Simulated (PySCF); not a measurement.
Ligand exchange on a metal centre used in film growth or etching (Mo F-CH3). Gas-phase values, no solvent. One relaxed conformer stands for each flexible species; it need not be the lowest.

Quantity: redistribution energy (mixed species minus the weighted end members), in kJ/mol.

Level 1: PBE-D3(BJ)/def2-TZVP // BP86-D3(BJ)/def2-SVP (PySCF)
Level 2: BP86/6-31G* (LANL2DZ on Mo) // BP86-D3(BJ)/def2-SVP (PySCF)
Level 3: PBE/6-31G* (LANL2DZ on Mo) // BP86-D3(BJ)/def2-SVP (PySCF)
Level 4: SVWN5/6-31G* (LANL2DZ on Mo) // BP86-D3(BJ)/def2-SVP (PySCF)

```tsv
species	level 1	level 2	level 3	level 4
3 of 6 F replaced by CH3: [Mo(F)3(CH3)3]	-23.38	-34.01	-34.84	-30.05
4 of 6 F replaced by CH3: [Mo(F)2(CH3)4]	-36.32	-47.7	-48.1	-43.2
2 of 6 F replaced by CH3: [Mo(F)4(CH3)2]	-23.46	-38.68	-39.40	-36.36
1 of 6 F replaced by CH3: [Mo(F)5(CH3)]	5.36	-9.37	-10.64	-10.03
5 of 6 F replaced by CH3: [Mo(F)(CH3)5]	-26.62	-35.11	-35.26	-32.48
```
